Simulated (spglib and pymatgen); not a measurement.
Space group I4/mmm (No. 139); a = 4.146 Å, b = 4.146 Å, c = 10.411 Å, α = 90.00°, β = 90.00°, γ = 90.00°

```csv
atom,site,symmetry,x,y,z
Ca,2a,4/mmm,0.0000,0.0000,0.0000
Ge,4e,4mm,0.0000,0.0000,0.3734
Rh,4d,-4m2,0.0000,0.5000,0.2500
```

Problem. Compute the powder pattern for Cu Kα1 radiation (λ = 1.54056 Å).

Solution. Simulated powder pattern, Cu Kα1, λ = 1.54056 Å (kinematic, ideal powder, no thermal factors, no anomalous dispersion; the 30 strongest lines at most, above 1 %, up to 2θ = 90°):

| 2θ (°) | d (Å) | I/Imax (%) | hkl |
|---|---|---|---|
| 17.02 | 5.206 | 71 | (002) |
| 23.07 | 3.852 | 18 | (101) |
| 33.65 | 2.661 | 41 | (103) |
| 34.43 | 2.603 | 4.6 | (004) |
| 35.10 | 2.555 | 100 | (112) |
| 43.62 | 2.073 | 69 | (200) |
| 46.62 | 1.947 | 72 | (114) |
| 47.15 | 1.926 | 20 | (202) |
| 48.91 | 1.861 | 12 | (105) |
| 49.91 | 1.826 | 4.8 | (211) |
| 52.71 | 1.735 | 3.1 | (006) |
| 56.19 | 1.636 | 18 | (213) |
| 56.72 | 1.622 | 3.7 | (204) |
| 62.10 | 1.493 | 19 | (116) |
| 63.39 | 1.466 | 22 | (220) |
| 66.17 | 1.411 | 7.1 | (222) |
| 66.76 | 1.400 | 1.3 | (107) |
| 67.59 | 1.385 | 8.8 | (215) |
| 70.74 | 1.331 | 5.0 | (206) |
| 72.58 | 1.301 | 7.1 | (008) |
| 73.72 | 1.284 | 3.8 | (303) |
| 74.18 | 1.277 | 1.6 | (224) |
| 74.57 | 1.272 | 20 | (312) |
| 82.26 | 1.171 | 27 | (314) |
| 83.20 | 1.160 | 1.4 | (217) |
| 83.96 | 1.152 | 2.4 | (305) |
| 84.73 | 1.143 | 1.1 | (321) |
| 86.92 | 1.120 | 3.0 | (226) |
| 88.67 | 1.102 | 17 | (208) |
| 89.76 | 1.092 | 4.6 | (323) |

Structure: Materials Project mp-16261, relaxed with DFT. By spglib and pymatgen, symprec 0.01 Å.
